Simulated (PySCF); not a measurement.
Gas-phase reaction: 3 GaH₂Cl = GaCl₃ + 2 GaH₃

Method: PySCF energies plus ideal-gas RRHO corrections (1 bar). † marks an energy on the PBE0/def2-TZVP geometry and frequencies; other levels use their own. MP2 and CCSD(T) freeze the core. 6-31G* has spherical d functions here. All species are closed-shell singlets. B3LYP is the form with VWN-RPA correlation. Ga: all electrons, no relativistic terms. GaH₂Cl, GaH₃: computed as isolated molecules; such fragments, hydroxides, amides, oligomers or adducts are transient or little studied in the gas. MP2 isn't extrapolated to the basis-set limit; its ΔH°(298 K) is 28.8 kJ in def2-SVP and 36.7 kJ in def2-TZVPP. CCSD(T) isn't extrapolated to the basis-set limit; its ΔH°(298 K) is 30.1 kJ in def2-SVP and 37.0 kJ in def2-TZVPP. The harmonic model lacks anharmonicity and excited electronic states, which grow with temperature; levels with a mode under 35 cm⁻¹ are left out.

ΔH° and ΔS° at 298 K: B3LYP/6-31G* 48 kJ, -31 J/K; B3LYP/def2-TZVP† 47 kJ, -31 J/K; CCSD(T)/def2-SVP† 30 kJ, -31 J/K; MP2/def2-TZVPP† 37 kJ, -31 J/K; PBE/def2-SVP 45 kJ, -30 J/K; r2SCAN/def2-TZVP† 43 kJ, -31 J/K.

Task: With the heat capacities included, give log10 K (1 bar) at 600, 800, 1000, 1600, 2000 K from B3LYP/6-31G*, B3LYP/def2-TZVP†, CCSD(T)/def2-SVP†, MP2/def2-TZVPP†, PBE/def2-SVP, r2SCAN/def2-TZVP†.

Result: 
```
T (K)  B3LYP/6-31G*  B3LYP/def2-TZVP†  CCSD(T)/def2-SVP†  MP2/def2-TZVPP†  PBE/def2-SVP  r2SCAN/def2-TZVP†
-----  ------------  ----------------  -----------------  ---------------  ------------  -----------------
600            -5.8              -5.7               -4.2             -4.8          -5.5               -5.4
800            -4.7              -4.6               -3.5             -4.0          -4.5               -4.4
1000           -4.1              -4.0               -3.1             -3.5          -3.9               -3.8
1600           -3.1              -3.1               -2.5             -2.7          -3.0               -3.0
2000           -2.8              -2.8               -2.3             -2.5          -2.7               -2.7
```
